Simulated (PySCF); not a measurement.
Computed Raman spectrum (relative Raman activity) of a molecule C2H2BFO2. Geometry: B3LYP-D3(BJ)/def2-SVP. Other conformers were not sampled. Calculation: B3LYP-D3(BJ)/def2-SVP in PySCF 2.14.0. Frequencies are harmonic and unscaled.

ν (cm⁻¹): 514 (vw), 646 (vw), 707 (w), 929 (vw), 1154 (w), 1173 (vw), 1447 (w), 1912 (w), 3058 (vs), 3133 (s) (against the strongest line: vs over 80 %, s over 45 %, m over 15 %, w over 4 %, vw less)

Task: Pick the molecule that these values belong to.
(A) FB1OC=CO1
(B) O=C1OCB1F
(C) O=C1COB1F
(D) OB1OC=C1F

Result: C, O=C1COB1F
